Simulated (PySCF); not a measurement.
Gas-phase reaction: CO + C4H2 + 3 HCHO (formaldehyde) = 4 CH2CO (ketene)

Method: PySCF energies plus ideal-gas RRHO corrections (1 bar). Table values come from the NASA 1993 polynomials. After a fit of one offset per element over all species, the range-separated, M06-2X, PBE0/def2-QZVP and CCSD(T)/def2-TZVPP enthalpies, where run, lie to one side of the table for C4H2 (+23 kJ/mol): a fault of the table's entry, another state or a shared error of the levels is possible; this was not checked at source. † marks an energy on the PBE0/def2-TZVP geometry and frequencies. All species are closed-shell singlets. The table's entry may be an old estimate for C4H2, CH2CO (ketene) (not checked at source).

r2SCAN/def2-TZVP† gives ΔH°(298 K) = -331.9 kJ.

### Question
What does M06-2X/def2-TZVP† give, and where does the table lie?

### Answer
M06-2X/def2-TZVP†: -257.6 kJ. Table: -204.5 kJ.
